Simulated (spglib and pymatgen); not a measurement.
# IrF₄: one structure

An unreduced description of a crystal follows.

```yaml
crystal:
  lattice:
    - [4.61442, 9.73590, 2.83088]
    - [4.61442, 0.00000, 2.83088]
    - [0.00000, 4.86795, -2.83088]
  atoms:
    - { symbol: F, position: [0.74128, 0.39300, 0.46415] }
    - { symbol: F, position: [0.30709, 0.32897, 0.50981] }
    - { symbol: F, position: [0.72053, 0.41309, 0.00737] }
    - { symbol: F, position: [0.30831, 0.32531, 0.00737] }
    - { symbol: F, position: [0.21931, 0.91675, 0.50981] }
    - { symbol: F, position: [0.24072, 0.89468, 0.96527] }
    - { symbol: F, position: [0.83078, 0.80350, 0.46415] }
    - { symbol: F, position: [0.83022, 0.80518, 0.96527] }
    - { symbol: Ir, position: [0.00734, 0.87750, 0.77153] }
    - { symbol: Ir, position: [0.25734, 0.12750, 0.77153] }
```

Q: Determine the space group and list the independent atoms.

A: Orthorhombic, point group mm2, Pearson symbol oF40; the primitive cell holds 10 atoms. Sites, in one of the equivalent choices of origin:

Space group Fdd2 (No. 43); a = 9.2288 Å, b = 9.7359 Å, c = 5.6617 Å, α = β = γ = 90.00°

```
atom  site  symmetry       x       y       z
----  ----  --------  ------  ------  ------
Ir      8a       ..2  0.0000  0.0000  0.2561
F      16b         1  0.1253  0.1697  0.7277
F      16b         1  0.1244  0.1689  0.2496
```

Coordinates from mp-13841 of the Materials Project (computed, not measured). Worked out with spglib and pymatgen to 0.01 Å.
